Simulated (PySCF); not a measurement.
Input file for PySCF: D3(BJ) and D4 dispersion corrections on CH4BBrO (SMILES COBBr), a point of a torsion scan.

```python
from pyscf import gto
from pyscf.dispersion import dftd3, dftd4

mol = gto.M(
    atom='''
    C    -1.26956145    0.05318226    0.15416040
    O     0.09890060   -0.13562701    0.13278688
    B     1.36746266   -0.28950677    0.17363326
    Br    2.07980642   -1.97849532    0.75335150
    H    -1.50042296    1.11368616    0.30327859
    H    -1.72030730   -0.53885197    0.95839883
    H    -1.68547602   -0.27280237   -0.80299307
    H     2.15285372    0.53613168   -0.13669221
    ''',
    basis='def2-svp',
    charge=0, spin=0, verbose=0, max_memory=1800)
d3, d4 = {}, {}
for xc in ['hf', 'pbe', 'blyp', 'revpbe', 'tpss', 'r2scan', 'b3lyp', 'pbe0', 'bhlyp', 'camb3lyp', 'b2plyp']:
    d3[xc] = float(dftd3.DFTD3Dispersion(mol, xc=xc, version='d3bj', atm=False).get_dispersion()['energy'])
    print(f'D3(BJ) {xc:10s} {d3[xc]:14.8f} Eh')
for xc in ['hf', 'pbe', 'blyp', 'revpbe', 'tpss', 'r2scan', 'b3lyp', 'pbe0', 'bhlyp', 'camb3lyp', 'b2plyp']:
    d4[xc] = float(dftd4.DFTD4Dispersion(mol, xc={'camb3lyp': 'cam-b3lyp'}.get(xc, xc), atm=True).get_dispersion()['energy'])
    print(f'D4     {xc:10s} {d4[xc]:14.8f} Eh')
```

The log:

```
D3(BJ) hf            -0.03881944 Eh
D3(BJ) pbe           -0.00476454 Eh
D3(BJ) blyp          -0.01025933 Eh
D3(BJ) revpbe        -0.01198565 Eh
D3(BJ) tpss          -0.00606672 Eh
D3(BJ) r2scan        -0.00136586 Eh
D3(BJ) b3lyp         -0.00840652 Eh
D3(BJ) pbe0          -0.00418553 Eh
D3(BJ) bhlyp         -0.00667097 Eh
D3(BJ) camb3lyp      -0.00389282 Eh
D3(BJ) b2plyp        -0.00397458 Eh
D4     hf            -0.01736750 Eh
D4     pbe           -0.00477779 Eh
D4     blyp          -0.01058953 Eh
D4     revpbe        -0.01520493 Eh
D4     tpss          -0.00646348 Eh
D4     r2scan        -0.00118147 Eh
D4     b3lyp         -0.00770813 Eh
D4     pbe0          -0.00403861 Eh
D4     bhlyp         -0.00579998 Eh
D4     camb3lyp      -0.00409803 Eh
D4     b2plyp        -0.00334493 Eh
```

The run finished.

Cost: very roughly 0.020 core-seconds.
